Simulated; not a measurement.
**Al2GaSb3 (zincblende [001] superlattice): converging the G0W0 gap**

Wanted: a G0W0 gap for Al2GaSb3 (zincblende [001] superlattice) that is converged in bands and cutoff, or an estimate of the limit.

Main program and level: unnamed code; G0W0 on LDA, plane waves, PAW; PAW set soft_1.

## (1) Starting point

The cell holds 12 atoms: 2 Ga, 6 Sb and 4 Al. Cell: a = 4.310 Å, b = 4.311 Å, c = 18.215 Å, α = 90.0°, β = 90.0°, γ = 90.0°. It derives from GaSb. Regions: GaSb, 4 atoms (2 Ga and 2 Sb); AlSb, 8 atoms (4 Al and 4 Sb). The structure's axis is c.

The structure was relaxed with LDA. The runs that relaxed it are not among those shown. Spin-orbit coupling is left out unless a step names it.

## (2) 357 empty bands, screening to 60 eV

G0W0 replaces the xc potential by the self-energy, built once from these orbitals. Only a window of levels is corrected, while the sums run over the empty bands that the input names. This step takes PAW set soft_1 files.

input.yaml

```yaml
crystal:
  lattice:
    - [4.3104413396, 0.0, 0.0]
    - [0.0, 4.3105113951, 0.0]
    - [0.0, 0.0, 18.2147883339]
  atoms:
    - { symbol: Ga, position: [0.0, 0.0, 0.0426346082] }
    - { symbol: Sb, position: [0.5, 0.0, 0.1247359316] }
    - { symbol: Ga, position: [0.5, 0.5, 0.2068379773] }
    - { symbol: Sb, position: [0.0, 0.5, 0.2893035902] }
    - { symbol: Al, position: [0.0, 0.0, 0.3729912251] }
    - { symbol: Sb, position: [0.5, 0.0, 0.4569066396] }
    - { symbol: Al, position: [0.5, 0.5, 0.5408346425] }
    - { symbol: Sb, position: [0.0, 0.5, 0.6247540735] }
    - { symbol: Al, position: [0.0, 0.0, 0.7086708214] }
    - { symbol: Sb, position: [0.5, 0.0, 0.7925985473] }
    - { symbol: Al, position: [0.5, 0.5, 0.8765033861] }
    - { symbol: Sb, position: [0.0, 0.5, 0.9601807736] }
kpoints:
  mp_grid: { grid: [4, 4, 2] }
hamiltonian:
  xc: lda
  pseudopotentials: { kind: paw, paw: { folder: soft_1 }, xc_functional: pbe }
scf:
  occupations: { method: fixed }
gw:
  n_empty_bands: 357
  ecut_chi: 60
  qp_bands: [v4, c4]
  qp_kpoints: band_edges
  screening: { model: contour_deformation }
```

On the command line:

```sh
$ dft run input.yaml --threads 3 --pin off --max-ram 92160MiB --backend cuda --events-out ev --progress --plain --runs-dir out --devices 1 --max-vram 13GiB
```

Numbers of over 12 decimals in the logs are rounded to 6 here.

Log:

```text
GPUs: using 1 of 1 available (devices: 1).
Engine: dft, x86_64-unknown-linux-gnu
Pseudopotentials: kind: paw
Pseudopotential: Ga, paw, valence charge 13, recommended cutoff 420 eV (normal), soft_1/Ga.paw
Pseudopotential: Sb, paw, valence charge 15, recommended cutoff 420 eV (normal), soft_1/Sb.paw
Pseudopotential: Al, paw, valence charge 3, recommended cutoff 420 eV (normal), soft_1/Al.paw
Functional definition: SPW92
  exchange = slater_x
  correlation = pw_c
device memory: the entry about to start is reckoned to put 4.6 GiB on a device that reports 34.1 GiB free (of which the cap on the GPU budget leaves the run 13.0 GiB)
GPU FFT provider: cuFFT
GPU libraries: cuBLAS 13.8.2, cuFFT 12.4.0, cuSOLVER 12.3.4
Crystal: 12 atoms, lattice volume = 338.435 Å³
Basis set: ecut = 420 eV, 6541 PW (Γ)
Bands: 77, of which v1, the nominal top of the filled ones, is band 64 counted from 1 (63 counted from 0)
Symmetry: 4 space group operations
Space group: Pmm2 (ITA 25), of the structure as read, at distance tolerance 7.0e-5 Å
k-points: 18 of 32
Non-local potential: Ga, projectors of the file, l = 0: 2, l = 1: 2, l = 2: 3, l = 3: 1
Non-local potential: Sb, projectors of the file, l = 0: 2, l = 1: 2, l = 2: 2, l = 3: 1
Non-local potential: Al, projectors of the file, l = 0: 2, l = 1: 2, l = 2: 1
PAW form: soft (Blöchl's): semilocal exchange-correlation on the pseudo side does not see the compensation charge
PAW frozen core: Ga, regenerated for the run's functional, and the local potential with it (the file was generated under x = pbe(κ = 0.804, μ = 0.219515), c = pbe(β = 0.066725))
PAW frozen core: Sb, regenerated for the run's functional, and the local potential with it (the file was generated under x = pbe(κ = 0.804, μ = 0.219515), c = pbe(β = 0.066725))
PAW frozen core: Al, regenerated for the run's functional, and the local potential with it (the file was generated under x = pbe(κ = 0.804, μ = 0.219515), c = pbe(β = 0.066725))
PAW one-centre angular grid: Ga, 590 points (default); XC on 64 Gauss nodes
PAW one-centre angular grid: Sb, 590 points (default); XC on 64 Gauss nodes
PAW one-centre angular grid: Al, 110 points (default); XC on 64 Gauss nodes
Initial density: superposition of atomic densities (chi_scale 0.1, normalization cell, long waves kept (reshape's long-wave potential 0.12 eV rms))
Initial wavefunctions: pseudopotential atomic-orbital guess
GPU buffer pool allocated for 112500 grid points (all kernels)
GPU transforms: local potential and band sums: pruned to the plane-wave sphere, on 30×30×125
Functional: x = slater, c = lda
SCF iter   1: F=—  HF=-47483.059401 eV  |F-HF|=—  |Δ(HF+E_count)|=         —  Δρ=3.09e-2  dr2=3.06e0  ethr=3.10e-3  ⟨swp⟩=5.0  Hψ=4425  notcnv=0  defer=169
preconditioner: auto → Resta (q_TF=auto, 2.320 Å⁻¹)  ε∞=3.3  [insulator: Δε(μ)=0.890 eV  Ē_g=10.938 eV  n_scr=84 (ndim 8)  ℏωp=16.6 eV  f_vac=0.000  ε∞_Penn≈3.3]
SCF iter   2: F=—  HF=-47482.452754 eV  |F-HF|=—  |Δ(HF+E_count)|=   6.07e-1  Δρ=1.75e-2  dr2=1.04e0  ethr=2.39e-3  ⟨swp⟩=1.8  Hψ=1634  notcnv=0  defer=169
SCF iter   3: F=—  HF=-47482.217397 eV  |F-HF|=—  |Δ(HF+E_count)|=   2.35e-1  Δρ=3.47e-3  dr2=5.11e-1  ethr=8.12e-4  ⟨swp⟩=2.9  Hψ=1741  notcnv=0  defer=194
SCF iter   4: F=—  HF=-47482.153444 eV  |F-HF|=—  |Δ(HF+E_count)|=   6.40e-2  Δρ=1.44e-3  dr2=1.24e-2  ethr=3.99e-4  ⟨swp⟩=2.1  Hψ=1923  notcnv=0  defer=195
SCF iter   5: F=—  HF=-47482.154981 eV  |F-HF|=—  |Δ(HF+E_count)|=   1.54e-3  Δρ=5.12e-4  dr2=1.14e-3  ethr=9.67e-6  ⟨swp⟩=2.6  Hψ=1917  notcnv=0  defer=198
SCF iter   6: F=—  HF=-47482.155445 eV  |F-HF|=—  |Δ(HF+E_count)|=   4.64e-4  Δρ=2.48e-4  dr2=2.22e-4  ethr=8.93e-7  ⟨swp⟩=2.0  Hψ=1917  notcnv=0  defer=198
SCF iter   7: F=—  HF=-47482.155305 eV  |F-HF|=—  |Δ(HF+E_count)|=   1.40e-4  Δρ=5.51e-5  dr2=7.59e-6  ethr=1.74e-7  ⟨swp⟩=2.0  Hψ=1881  notcnv=0  defer=150
SCF iter   8: F=—  HF=-47482.155311 eV  |F-HF|=—  |Δ(HF+E_count)|=   5.65e-6  Δρ=2.10e-5  dr2=1.62e-6  ethr=5.93e-9  ⟨swp⟩=2.0  Hψ=1941  notcnv=0  defer=125
SCF iter   9: F=—  HF=-47482.155311 eV  |F-HF|=—  |Δ(HF+E_count)|=   1.38e-7  Δρ=4.18e-6  dr2=1.15e-7  ethr=1.26e-9  ⟨swp⟩=2.0  Hψ=1881  notcnv=0  defer=126
SCF iter  10: F=-47482.155311 eV  HF=-47482.155311 eV  |F-HF|=1.79e-8  |Δ(HF+E_count)|=   8.51e-9  Δρ=1.19e-6  dr2=2.43e-8  ethr=7.81e-11  ⟨swp⟩=12.8  Hψ=5384  notcnv=0
SCF 1 converged in 10 iterations: F = -47482.155311 eV  dr2 = 2.43e-8
  greatest PAW one-centre occupation: 0.996 electrons in one spin orbital (limit 2), on the Sb atom at site 1 (counted from 0), in its partial waves of l = 2
device memory: the entry about to start is reckoned to put 5.6 GiB (of the 5.8 GiB reckoned in all, the device holds 0.2 GiB already) on a device that reports 40.2 GiB free (of which the cap on the GPU budget leaves the run 12.8 GiB)
NSCF: frozen V_eff on 18 k-points
the band table was solved once the SCF had ended and its energy, with any forces and stress, was formed, with the checks that follow a solve (5504 applications of the Hamiltonian). They found nothing against the state; the energy, forces and stress were not computed again (output.eigenvalues in the input reference)
device memory: the entry about to start is reckoned to put 7.3 GiB on a device that reports 39.8 GiB free (of which the cap on the GPU budget leaves the run 13.0 GiB)
NSCF: frozen V_eff on 18 k-points
G₀W₀ screening: q 1/18
[... further progress lines ...]
SCF converged after 10 iterations
Free energy (F): -47482.155311 eV
Harris-Foulkes:  -47482.155311 eV  (|F-HF|=1.79e-8)
Internal energy: -47482.155311 eV  (E = F + TS)
E sigma→0 (E₀):  -47482.155311 eV
Fermi energy:    6.824994 eV
--- Per-component energies (eV) ---
  E_band       = -1346.580710
  E_kinetic    = 1307.097722
  E_local      = -17606.676924  (includes V_loc(G=0)·N_el)
  E_nonlocal   = 2233.992848
  E_hartree    = 8257.349529
  E_xc         = -862.465715
  E_vxc        = -773.218701  (∫ρ·V_xc dr)
  E_paw        = -31999.823133  (= ΣΔE_a)
  E_vpaw       = -3022.472889  (= ΣTr[D̂ρ^β])
  E_aug_tail   = 0.000292  (compensation charges beyond the density's cutoff)
  E_ewald      = -8818.662624
  E_core_change = 7.032694  (= ΣΔE_core)
  E_smearing   = -0.000000  (= −TS)
  E_closure    = -0.000000  (closes the sum)
  Σ components = -47482.155311   (vs F -47482.155311, Δ=0.00e0)
--- Band table (eV; the first three rows and the last of 18) ---
  k-point 0: bands = [... 60 lower, 5.9086, 6.8219, 6.8221, 6.8250, 7.6811, 7.7970, 7.8925, 8.0552, ... 9 higher]
  k-point 1: bands = [... 60 lower, 6.4038, 6.4041, 6.5964, 6.5965, 7.7025, 7.9238, 8.0899, 8.1724, ... 9 higher]
  k-point 2: bands = [... 60 lower, 5.9918, 6.0807, 6.1252, 6.5775, 8.0743, 8.2450, 8.4590, 8.6923, ... 9 higher]
  k-point 17: bands = [... 60 lower, 4.2519, 4.2586, 4.2775, 4.2792, 8.2494, 8.2968, 8.4095, 8.4096, ... 9 higher]
--- G₀W₀: contour deformation, 7 samples at zero and on the imaginary axis and 1 off it, 32 q-points, 357 empty bands' worth ---
  eigenvalues of the whole cell's RPA ε∞ on this k-mesh (on a slab, of 1 + 4πα/V) = 16.8360, 22.0855, 22.0872; static W/v taken at q = 0 is 0.041976
  bands read: the sum over 421 bands ends inside a degenerate multiplet in 1 slot, whose members it reads at an even weight; the widest, k=16: bands 421 to 422 (counted from 1) at 1/2 each
  gw.qp_kpoints: band_edges: 12 of 18 stored k-points solved, in 1 pass; an edge of the gap read off the rows below is read off those points alone
    valence top: of the k-points left out ik 8 came nearest to being solved in a further pass, in band 64 (counted from 1, as in the quasiparticle table): it holds the edge there only if its correction is more favourable than any solved in that band by at least 1.024 eV; those differ by 0.214 eV
    conduction bottom: of the k-points left out ik 8 came nearest to being solved in a further pass, in band 65 (counted from 1, as in the quasiparticle table): it holds the edge there only if its correction is more favourable than any solved in that band by at least 0.535 eV; those differ by 0.495 eV
    ik  band        ε_KS         Σx   Σc(E_QP)       V_xc       Z   E_QP_lin       E_QP  E_QP is
     0    61      5.9086   -14.4774     1.3553   -13.0810  0.7544     5.8675     5.8675  root
     0    62      6.8219   -15.0275     1.0415   -14.0370  0.7670     6.8728     6.8729  root
     0    63      6.8221   -15.0276     1.0414   -14.0371  0.7670     6.8730     6.8730  root
     0    64      6.8250   -14.5558     0.6912   -13.9545  0.7704     6.9149     6.9150  root
     0    65      7.6811    -9.9172    -3.3333   -14.0254  0.7739     8.4764     8.4560  root
     0    66      7.7970    -7.1857    -3.4731   -11.0568  0.7727     8.1983     8.1951  root
     0    67      7.8925    -6.2592    -3.6096   -10.2364  0.7743     8.2628     8.2600  root
     0    68      8.0552    -6.4176    -3.5501   -10.3204  0.7709     8.4105     8.4079  root
     1    61      6.4038   -14.5392     1.1762   -13.3663  0.7618     6.4072     6.4072  root
     1    62      6.4041   -14.5391     1.1762   -13.3663  0.7618     6.4074     6.4074  root
     1    63      6.5964   -14.8897     1.0721   -13.8524  0.7639     6.6311     6.6312  root
     1    64      6.5965   -14.8899     1.0721   -13.8526  0.7639     6.6313     6.6313  root
     1    65      7.7025    -6.6164    -3.4898   -10.4610  0.7735     8.0597     8.0572  root
     1    66      7.9238    -6.4581    -3.5254   -10.3190  0.7739     8.2615     8.2592  root
     1    67      8.0899    -8.2635    -3.3604   -12.1521  0.7694     8.6247     8.6182  root
     1    68      8.1724    -6.4565    -3.6471   -10.4755  0.7706     8.5475     8.5444  root
     2    61      5.9918   -14.6701     1.3628   -13.2762  0.7559     5.9607     5.9608  root
     2    62      6.0807   -14.3627     0.9951   -13.3976  0.7620     6.1107     6.1107  root
     2    63      6.1252   -14.4108     0.9756   -13.4678  0.7624     6.1578     6.1578  root
     2    64      6.5775   -15.0475     1.1605   -13.9194  0.7636     6.6100     6.6100  root
     2    65      8.0743    -9.2630    -3.3387   -13.2595  0.7713     8.7432     8.7321  root
     2    66      8.2450    -7.4900    -3.5695   -11.5337  0.7717     8.7244     8.7192  root
     2    67      8.4590    -7.6356    -3.6013   -11.7409  0.7684     8.9691     8.9630  root
     2    68      8.6923    -6.8877    -3.7356   -11.0568  0.7657     9.1304     9.1258  root
[...]
17    61      4.2519   -14.0858     1.8657   -12.1207  0.7275     4.1523     4.1525  root
    17    62      4.2586   -13.9793     1.8898   -11.9452  0.7286     4.1136     4.1142  root
    17    63      4.2775   -13.9400     1.8904   -11.8898  0.7288     4.1170     4.1177  root
    17    64      4.2792   -14.0626     1.8672   -12.0894  0.7266     4.1730     4.1733  root
    17    65      8.2494    -5.8059    -3.5790    -9.6859  0.7733     8.5523     8.5503  root
    17    66      8.2968    -5.7906    -3.6001    -9.6858  0.7725     8.5937     8.5918  root
    17    67      8.4095    -7.3454    -3.4744   -11.2430  0.7715     8.8368     8.8328  root
    17    68      8.4096    -7.3452    -3.4744   -11.2429  0.7715     8.8369     8.8329  root
```

It took 54 s on 1 × NVIDIA H100 80GB HBM3 (shared by 6 runs) with 3 threads of AMD EPYC 7R13 (Zen 3), shared host; peak memory 2.5 GiB.

The column dr2 measures how far the density is from self-consistency, as an energy; F and HF (Harris–Foulkes) agree once it is small.

This step gave:

```yaml
bands_summed: 421
rpa_eps_infinity_on_this_mesh_eigenvalues: 16.84, 22.09, 22.09
plane_waves_in_the_screening_matrix: 347
q_points_in_the_mesh: 32
g0w0_gap_on_the_mesh: 1.142 eV
k_of_the_valence_top: 0, 0, 0
k_of_the_conduction_bottom: 0, 0, -0.5
starting_gap_on_the_mesh: 0.8561 eV
z_at_the_valence_top: 0.7704
z_at_the_conduction_bottom: 0.7735
least_direct_g0w0_gap_on_the_computed_points: 1.280 eV
```

The gap on the mesh goes from 0.86 eV to 1.14 eV, a correction of +0.29 eV, though a band edge has moved to another state.

## (3) 1411 empty bands, screening to 150 eV

Bands and screening cutoff are moved together, since each hides the error of the other.

input.yaml: that of step 2 with these lines changed.

```diff
@@ -26,4 +26,4 @@
 gw:
-  n_empty_bands: 357
-  ecut_chi: 60
+  n_empty_bands: 1411
+  ecut_chi: 150.0
   qp_bands: [v4, c4]
```

Log:

```text
GPUs: using 1 of 1 available (devices: 1).
[...]
GPU FFT provider: cuFFT
GPU libraries: cuBLAS 13.8.2, cuFFT 12.4.0, cuSOLVER 12.3.4
Crystal: 12 atoms, lattice volume = 338.435 Å³
Basis set: ecut = 420 eV, 6541 PW (Γ)
Bands: 77, of which v1, the nominal top of the filled ones, is band 64 counted from 1 (63 counted from 0)
[... 1 set-up line left out ...]
[...]
k-points: 18 of 32
[...]
GPU buffer pool allocated for 112500 grid points (all kernels)
[...]
SCF iter   1: F=—  HF=-47483.059401 eV  |F-HF|=—  |Δ(HF+E_count)|=         —  Δρ=3.09e-2  dr2=3.06e0  ethr=3.10e-3  ⟨swp⟩=5.0  Hψ=4425  notcnv=0  defer=169
[...]
SCF iter  10: F=-47482.155311 eV  HF=-47482.155311 eV  |F-HF|=1.79e-8  |Δ(HF+E_count)|=   8.51e-9  Δρ=1.19e-6  dr2=2.43e-8  ethr=7.81e-11  ⟨swp⟩=12.8  Hψ=5384  notcnv=0
SCF 1 converged in 10 iterations: F = -47482.155311 eV  dr2 = 2.43e-8
[...]
NSCF: frozen V_eff on 18 k-points
[...]
G₀W₀ screening: q 1/18
[... further progress lines ...]
SCF converged after 10 iterations
Free energy (F): -47482.155311 eV
[...]
Internal energy: -47482.155311 eV  (E = F + TS)
E sigma→0 (E₀):  -47482.155311 eV
Fermi energy:    6.824994 eV
[...]
--- Band table (eV; the first three rows and the last of 18) ---
  k-point 0: bands = [... 60 lower, 5.9086, 6.8219, 6.8221, 6.8250, 7.6811, 7.7970, 7.8925, 8.0552, ... 9 higher]
  k-point 1: bands = [... 60 lower, 6.4038, 6.4041, 6.5964, 6.5965, 7.7025, 7.9238, 8.0899, 8.1724, ... 9 higher]
  k-point 2: bands = [... 60 lower, 5.9918, 6.0807, 6.1252, 6.5775, 8.0743, 8.2450, 8.4590, 8.6923, ... 9 higher]
  k-point 17: bands = [... 60 lower, 4.2519, 4.2586, 4.2775, 4.2792, 8.2494, 8.2968, 8.4095, 8.4096, ... 9 higher]
[...]
0    61      5.9086   -14.4774     1.0193   -13.0810  0.7525     5.5282     5.5315  root
     0    62      6.8219   -15.0275     0.6481   -14.0370  0.7646     6.4774     6.4795  root
     0    63      6.8221   -15.0276     0.6481   -14.0371  0.7646     6.4776     6.4796  root
     0    64      6.8250   -14.5558     0.2948   -13.9545  0.7680     6.5172     6.5185  root
     0    65      7.6811    -9.9172    -3.7170   -14.0254  0.7722     8.0749     8.0723  root
     0    66      7.7970    -7.1857    -3.7054   -11.0568  0.7717     7.9632     7.9627  root
     0    67      7.8925    -6.2592    -3.8151   -10.2364  0.7734     8.0551     8.0546  root
     0    68      8.0552    -6.4176    -3.7405   -10.3204  0.7699     8.2179     8.2174  root
[...]
17    65      8.2494    -5.8059    -3.7729    -9.6859  0.7723     8.3567     8.3564  root
    17    66      8.2968    -5.7906    -3.7876    -9.6858  0.7716     8.4045     8.4042  root
    17    67      8.4095    -7.3454    -3.7215   -11.2430  0.7703     8.5862     8.5856  root
    17    68      8.4096    -7.3452    -3.7215   -11.2429  0.7703     8.5863     8.5858  root
```

It took 4.7 min on 1 × NVIDIA H100 80GB HBM3 (shared by 6 runs) with 3 threads; peak memory 9.4 GiB.

Numbers from this step:

| Property | Result |
| --- | --- |
| bands summed | 1475 |
| RPA ε∞ on this mesh (eigenvalues) | 16.85, 22.11, 22.11 |
| plane waves in the screening matrix | 1433 |
| q-points in the mesh | 32 |
| G0W0 gap on the mesh | 1.329 eV |
| k of the valence top | 0, 0, 0 |
| k of the conduction bottom | 0, 0, -0.5 |
| starting gap on the mesh | 0.8561 eV |
| Z at the valence top | 0.7680 |
| Z at the conduction bottom | 0.7726 |
| least direct G0W0 gap on the computed points | 1.444 eV |

Against the run with 4×4×2 mesh, 357 empty bands, screening to 60 eV, PAW set soft_1 files, the gap moves by +0.19 eV.

## (4) Side by side

Times are wall times on 1 × NVIDIA H100 80GB HBM3 (shared by 6 runs) with 3 threads of AMD EPYC 7R13 (Zen 3), shared host, good to a factor of about two.

| mesh | files | frequency | bands summed | cutoff (eV) | start (eV) | G0W0 (eV) | time | host memory (GiB) |
| --- | --- | --- | --- | --- | --- | --- | --- | --- |
| 4×4×2 | PAW set soft_1 | contour deformation | 421 | 60 | 0.856 | 1.142 | 54 s | 2.5 |
| 4×4×2 | PAW set soft_1 | contour deformation | 1475 | 150 | 0.856 | 1.329 | 4.7 min | 9.4 |

How the two edges are built up, in eV (the quasiparticle level is the starting level plus Σx plus Σc less Vxc):

| run | edge | start | Σx | Σc | Vxc | Z | QP |
| --- | --- | --- | --- | --- | --- | --- | --- |
| 421 bands | valence top | 6.83 | -14.56 | 0.69 | -13.95 | 0.77 | 6.92 |
| 421 bands | conduction bottom | 7.70 | -6.62 | -3.49 | -10.46 | 0.77 | 8.06 |
| 1475 bands | valence top | 6.83 | -14.56 | 0.29 | -13.95 | 0.77 | 6.52 |
| 1475 bands | conduction bottom | 7.70 | -6.62 | -3.70 | -10.46 | 0.77 | 7.85 |

 Where G0W0 reorders the edges (421 bands and 1475 bands), the two states listed lie further apart at the start than the starting gap.

## (5) Results

- 421 bands, 60 eV: 1.142 eV
- 1475 bands, 150 eV: 1.329 eV
- estimated limit in bands and cutoff: 1.40 eV
- mesh and start: 4×4×2, LDA

What this shows: A line in one over the bands through the two rungs gives 1.40 eV, +0.07 eV from the top rung; with two points alone it is an unchecked estimate. The rungs stand 0.26 eV (421 bands) and 0.07 eV (1475 bands) from it. From 421 to 1475 bands the gap moves by +0.19 eV while the time grows 5.2-fold. Σc changes by −0.40 eV at the valence top and −0.21 eV at the conduction bottom, so both edges matter. The 4×4×2 mesh is coarse for this cell (its supercell is 17 Å along the shortest edge). The RPA ε∞ on it, from the LDA start, is 16.85 and 22.11; such meshes misread the long-range screening, most where the gap is narrow. The many-body steps are scalar-relativistic: spin-orbit coupling is not in them.

[Paths, hosts, dates, memory and timing lines, banners, echoed tables and standing remarks are left out of the program output.]

[Logs are printed without paths, hosts, clocks, repeated set-up lines and the standing remarks that a program may print on its own settings, such as how far it seeks lower states.]

[Runs of the session that timed out or met a known fault of the program may be left out.]

[Cells called generated may have been cut or substituted from an entry of the Crystallography Open Database or the Materials Project.]

[Hosts, paths, dates, database ids (printed as entryN), source tags and the programs' standing remarks are cut or masked in the printed files.]
